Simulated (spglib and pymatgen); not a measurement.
Space group Pnma (No. 62); a = 6.7852 Å, b = 5.2449 Å, c = 9.7125 Å, α = 90.00°, β = 90.00°, γ = 90.00°

```tsv
atom	site	symmetry	x	y	z
Pr	4c	.m.	0.1934	0.7500	0.0854
Pr	4c	.m.	0.4997	0.2500	0.1925
Ga	4c	.m.	0.2205	0.7500	0.4055
```

Q: How many optical modes are there at Γ, of which symmetry, and which show in IR and Raman spectra?

A: Point group mmm, 12 atoms in the primitive cell, 36 modes. Γ = 6Ag + 3B1g + 6B2g + 3B3g + 3Au + 6B1u + 3B2u + 6B3u. Acoustic: B1u + B2u + B3u. IR active: 5B1u + 2B2u + 5B3u. Raman active: 6Ag + 3B1g + 6B2g + 3B3g. Silent: 3Au. (Labels as in phonopy's character tables, standard setting.)

The structure is the DFT-relaxed one (GGA, GGA+U or r2SCAN) of Materials Project entry mp-623027. By spglib and pymatgen, symprec 0.01 Å.
